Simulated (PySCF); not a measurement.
C2H4F2Si, SMILES F/C=C\[SiH2]F. Atoms are numbered in the order given.

```xyz
9

F      1.8264     0.9008    -1.0094
C      1.7415    -0.3223    -0.4537
C      0.6117    -0.7430     0.1166
Si    -0.9328     0.2991     0.1993
F     -2.0715    -0.6069     0.9398
H      2.6847    -0.8697    -0.5431
H      0.6245    -1.7499     0.5466
H     -1.4341     0.6523    -1.1514
H     -0.7290     1.5271     1.0066
```

Coordinates come from a TPSSh-D3(BJ)/def2-SVP optimisation. The structure was generated by enumeration; whether it is a known compound was not checked. Other conformers were not sampled.

These are ωB97X/def2-TZVP (PySCF) values and carry that method's errors.

Computed frontier levels, gap, dipole moment and polarisability:
- highest occupied level = -10.40 eV
- lowest empty level = 1.47 eV
- orbital gap = 11.87 eV
- dipole moment = 1.87 D
- quadrupole, principal values (traceless, Buckingham form, about the centre of nuclear charge) = -7.38, -0.37, 7.75 D·Å
- mean static polarisability = 47.9 bohr³ (7.10 Å³)
- polarisability, principal values = 38.5, 45.8, 59.5 bohr³
